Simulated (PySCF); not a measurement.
C2H3BF2O, SMILES FB1OC[C@H]1F. Atoms are numbered in the order given.

```xyz
9

F      2.0070    -0.2699     0.3689
B      0.7277    -0.3146     0.0324
O     -0.0628    -1.4352     0.0432
C     -1.2375    -0.6173    -0.3148
C     -0.4194     0.6864    -0.4710
F     -0.8020     1.7359     0.3455
H     -1.7238    -1.0229    -1.2255
H     -1.9584    -0.5726     0.5264
H     -0.3576     1.0419    -1.5228
```
Charge 0, spin multiplicity 1.

Geometry optimised at PBE-D3(BJ)/def2-SVP. The structure was generated by enumeration; whether it is a known compound was not checked.

The numbers are results of PBE-D3(BJ)/def2-SVP (PySCF), not measurements.

No scaling factor is applied to the harmonic values.

| mode | ν (cm⁻¹) | IR (km/mol) | moving atoms (share of kinetic energy) |
|---|---|---|---|
| 1 | 138 | 5.1 | O 41 %, F 22 %, C 19 %, H 18 % |
| 2 | 181 | 3.5 | F 79 %, C 9 % |
| 3 | 340 | 5.3 | F 34 %, C 22 %, B 18 %, H 16 %, O 10 % |
| 4 | 437 | 5.9 | C 30 %, F 29 %, H 23 %, O 11 % |
| 5 | 600 | 5.4 | F 33 %, C 25 %, O 22 %, B 16 % |
| 6 | 622 | 15.2 | B 44 %, F 31 %, O 12 %, H 9 % |
| 7 | 784 | 6.4 | C 32 %, H 24 %, F 20 %, B 14 %, O 11 % |
| 8 | 865 | 24.0 | H 40 %, C 39 %, O 11 % |
| 9 | 928 | 58.3 | C 49 %, O 36 %, H 13 % |
| 10 | 1010 | 9.0 | C 65 %, H 30 % |
| 11 | 1103 | 44.4 | H 44 %, C 31 %, F 12 % |
| 12 | 1118 | 17.4 | H 61 %, C 28 % |
| 13 | 1149 | 42.0 | H 65 %, C 23 %, F 10 % |
| 14 | 1158 | 51.4 | H 39 %, B 32 %, C 15 %, O 12 % |
| 15 | 1267 | 36.8 | H 70 %, C 12 %, B 10 % |
| 16 | 1356 | 8.6 | H 43 %, C 31 %, B 18 %, O 8 % |
| 17 | 1417 | 42.9 | H 83 %, B 8 % |
| 18 | 1507 | 346.8 | B 66 %, F 12 %, H 10 % |
| 19 | 2992 | 24.1 | H 94 % |
| 20 | 2998 | 17.3 | H 93 % |
| 21 | 3072 | 13.9 | H 90 %, C 10 % |
